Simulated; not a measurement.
## Quick settings and what they miss: Hf3N2 (P1, 5 atoms in the cell)

Self-consistent single point.

```yaml
crystal:
  lattice:
    - [1.59403, 0.92031, 7.96528]
    - [-1.59403, 0.92031, 7.96528]
    - [0.00000, -1.84063, 7.96528]
  atoms:
    - { symbol: Hf, position: [0.96952, 0.99295, 0.02817] }
    - { symbol: Hf, position: [0.77142, 0.77642, 0.78420] }
    - { symbol: Hf, position: [0.23426, 0.21835, 0.21971] }
    - { symbol: N, position: [0.40222, 0.38047, 0.38620] }
    - { symbol: N, position: [0.51146, 0.52070, 0.47062] }
```

Level of theory: PBEsol, PAW files made with PBE (plane waves).

Base settings: basis.ecutwfc = 420 eV; kpoints.mp_grid.grid = 8 8 8; hamiltonian.xc = pbesol; hamiltonian.pseudopotentials = {kind: paw} (the program's default PAW files); scf.occupations.method = methfessel_paxton; scf.occupations.width = 0.2 eV.

Tight run (finer mesh or higher cutoff; not a proven limit): basis.ecutwfc: 420 eV → 590 eV; kpoints.mp_grid.grid: 8 8 8 → 11 11 11; scf.convergence.dr2_threshold: default (1e-07 eV) → 1e-09 eV. It gave Fermi level (on the code's own zero) 19.61 eV; pressure -6.20 GPa; largest force (vector length) 1.269 eV/Å.

Quick runs, as changes from the base:
- A: the base itself
- B: basis.ecutwfc: 420 eV → 335 eV; kpoints.mp_grid.grid: 8 8 8 → 2 2 2; scf.convergence.dr2_threshold: default (1e-07 eV) → 0.0001 eV
- C: basis.ecutwfc: 420 eV → 250 eV; kpoints.mp_grid.grid: 8 8 8 → 1 1 1; hamiltonian.xc: pbesol → lda; scf.occupations.method: methfessel_paxton → gaussian; scf.occupations.width: 0.2 eV → 0.272 eV; kpoints.mp_grid.shift: default → 0.5 0.5 0.5 [LDA (PW92)]
- D: basis.ecutwfc: 420 eV → 210 eV; kpoints.mp_grid.grid: 8 8 8 → 4 4 4
- E: kpoints.mp_grid.grid: 8 8 8 → 4 4 4
- F: basis.ecutwfc: 420 eV → 250 eV; kpoints.mp_grid.grid: 8 8 8 → 3 3 3

Energies are extrapolated to zero smearing width, which holds to low order in the width alone.

Dashes: energy of C, another energy zero.

† marks runs with another functional, U, potentials or spin treatment: their distance from the tight run is not a convergence error alone.

The count of work is k-points × plane waves × bands × iterations; it is no time. 

Pressures in the table are the program's without its Pulay estimate, at a fixed set of plane waves; the tight run's value above holds the estimate.

The starting cell comes from a database of computed structures (which also holds hypothetical and non-ambient phases and stackings), without a prior relaxation at this level. Its atoms were displaced at random from the sites of space group no. 160. In the base run, with a pressure of about -6 GPa the cell is away from its equilibrium volume at this level. In the base run, forces exceed 1 eV/Å.

```tsv
run	energy less tight (meV/atom)	pressure less tight (GPa)	largest miss in a force vector (eV/Å)	count of work / tight
A	3.5	-0.25	0.035	0.19
B	-1.7	-3.72	0.588	0.0026
C†	–	-38.90	6.022	0.00027
D	2837.2	-134.77	0.317	0.0071
E	7.3	-0.36	0.256	0.026
F	824.6	-50.33	0.221	0.0035
```

Among the runs at the tight run's level, the energy misses run from 1.7 to 2837.2 meV/atom.

Keys are those of the program.
